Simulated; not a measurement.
DFT, PBE, plane waves, the program's default PAW files: CoSi, long cell, atoms displaced (from the phase in space group 221, mp-22746) (Si8Co8), 16 atoms, spin-polarised from a ferromagnetic start (3 μB on Co). Basis and mesh were picked for this test and aren't claimed converged.

```yaml
cell: 2.78, 2.78, 22.25 Å; 90, 90, 90°
distance_to_the_nearest_atom: 2.31 to 2.38 Å
task: single point
k mesh: 6×6×1
hamiltonian.xc: pbe
kind_of_files: paw
scf.occupations.method: fermi_dirac
scf.occupations.width: 0.05 eV
output.forces: true
magnetization.spin_polarized: true
binding of workers (--pin): off
k-point pools (--kpoint-pools): 1
memory maximum (--max-ram): 8GiB
accuracy: medium (default)
basis.precision: auto (default)
basis.xc_grid: 2 (default)
scf.eigensolver.kind: auto (default)
scf.convergence.dr2_threshold: 1e-07 (default)
scf.lower_state_search: light (default)
k-points after symmetry (for each spin): 20
bands_at_the_start: 116
electrons: 168
plane waves at Γ: 3439
cutoff (eV): 420
FFT grid: 20×20×150
symmetry_operations: 1
```

Settings of this run: scf.mixing.algorithm = auto, scf.mixing.preconditioner = resta; 4 threads.

```tsv
iteration	dr2 (eV)	Hψ
1	1.17e1	17196
2	1.56e1	9099
3	6.72e3	14175
4	4.77e2	11210
5	1.51e1	6431
6	1.06e3	7856
7	1.55e1	6737
8	7.69e-1	5573
9	2.29e-1	5366
10	4.21e-1	5189
11	6.57e-1	5302
12	1.79e-1	5417
13	3.55e-3	5018
14	4.11e-2	4859
…	…	…
22	1.92e-3	4707
23	1.22e-4	4660
24	3.14e-5	4641
25	1.43e-5	5363
26	6.38e-5	4646
27	3.31e-5	5256
28	1.57e-4	5341
29	1.25e-5	4663
…	…	…
35	7.53e-8	5649
36	1.64e-7	5282
37	3.38e-6	5552
38	1.92e-7	4720
39	1.94e-8	4640
40	4.90e-7	4676
41	4.10e-8	4717
42	4.68e-8	19632
```

It converged after 42 SCF iterations (all cycles of the run, searches included).

### Question
Which change of one setting makes this cycle converge in far fewer steps?

### Answer
One answer among several that fit: scf.mixing.preconditioner = ldos (14 SCF iterations (all cycles of the run, searches included)), all else kept. The other changes of this size gave: scf.mixing.preconditioner = auto (default) (18); scf.mixing.preconditioner = kerker (18); scf.mixing.preconditioner = kerker_dos (21); scf.mixing.preconditioner = local_kerker (27); scf.mixing.preconditioner = none (42). The first change moves the result by: energy under 0.001 meV/atom, forces (largest component) 0.041 meV/Å, magnetization under 0.001 μB/atom, absolute magnetization under 0.001 μB/atom. Counts are of single runs.

Keys are those of the program.
